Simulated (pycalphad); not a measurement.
CALPHAD calculation (pycalphad, COST 507 light-alloy database (1999)), 1 atm. These are 1990s assessments: newer ones move some temperatures and phases. Phase fractions are per mole of atoms. Kinetics are ignored, which matters at the lower temperatures.

Give the equilibrium state of Al-4.276Zn (wt.%) at 920 K.


```
T = 920.00 K, P = 101325 Pa, N = 1 mol of atoms
G = -37760 J/mol, H = 19814 J/mol, S = 62.58 J/(mol K)  (SER reference)
chemical potentials (J/mol): Al -37152, Zn -70782
phase             fraction      x(Al)      x(Zn)
FCC_A1              0.8199     0.9856     0.0144
LIQUID              0.1801     0.9651     0.0349
```

Give the equilibrium state of Al-4.276Zn (wt.%) at 360 K.


```
T = 360.00 K, P = 101325 Pa, N = 1 mol of atoms
G = -10465 J/mol, H = 1740 J/mol, S = 33.90 J/(mol K)  (SER reference)
chemical potentials (J/mol): Al -10379, Zn -15143
phase             fraction      x(Al)      x(Zn)
FCC_A1              0.9970     0.9848     0.0152
HCP_ZN              0.0030   0.000856     0.9991
```

FCC_A1 is fcc; HCP_ZN is hcp (Zn).
